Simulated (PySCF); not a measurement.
Gas-phase reaction: Ga2H6 + GaI3 ⇌ 3 GaI + 6 H

Energies from PySCF, thermal terms from the rigid-rotor harmonic-oscillator model, ideal gas at 1 bar. † marks an energy on the PBE0/def2-TZVP geometry and frequencies; other levels use their own. MP2 and CCSD(T) freeze the core. Open shells (unrestricted): H (multiplicity 2); the rest are closed-shell singlets. I: scalar-relativistic def2 core potential, no spin-orbit coupling. Ga: all electrons, no relativistic terms. Ga2H6: computed as isolated molecules; such fragments, hydroxides, amides, oligomers or adducts are transient or little studied in the gas. MP2 isn't extrapolated to the basis-set limit; its ΔH°(298 K) is 1322.9 kJ in def2-SVP and 1394.5 kJ in def2-TZVPP. CCSD(T) isn't extrapolated to the basis-set limit; its ΔH°(298 K) is 1352.0 kJ in def2-SVP and 1434.1 kJ in def2-TZVPP. The harmonic model lacks anharmonicity and excited electronic states, which grow with temperature; levels with a mode under 35 cm⁻¹ are left out. Soft modes under 120 cm⁻¹ make the harmonic entropy rough for GaI3.

ΔH° and ΔS° at 298 K: CCSD(T)/def2-SVP† 1352 kJ, 785 J/K; CCSD(T)/def2-TZVPP† 1434 kJ, 785 J/K; MP2/def2-TZVPP† 1395 kJ, 785 J/K; PBE/def2-SVP 1307 kJ, 782 J/K; PBE0/def2-QZVP† 1352 kJ, 785 J/K; PBE0/def2-SVP† 1346 kJ, 785 J/K.

Q: With the heat capacities included, give log10 K (1 bar) at 500, 800, 1000, 1200, 2000 K from CCSD(T)/def2-SVP†, CCSD(T)/def2-TZVPP†, MP2/def2-TZVPP†, PBE/def2-SVP, PBE0/def2-QZVP†, PBE0/def2-SVP†.

A: 
```csv
T (K),CCSD(T)/def2-SVP†,CCSD(T)/def2-TZVPP†,MP2/def2-TZVPP†,PBE/def2-SVP,PBE0/def2-QZVP†,PBE0/def2-SVP†
500,-99.9,-108.4,-104.3,-95.4,-99.9,-99.3
800,-46.3,-51.7,-49.1,-43.6,-46.4,-46.0
1000,-28.4,-32.7,-30.6,-26.3,-28.4,-28.1
1200,-16.5,-20.1,-18.3,-14.8,-16.5,-16.2
2000,7.3,5.2,6.2,8.2,7.3,7.4
```
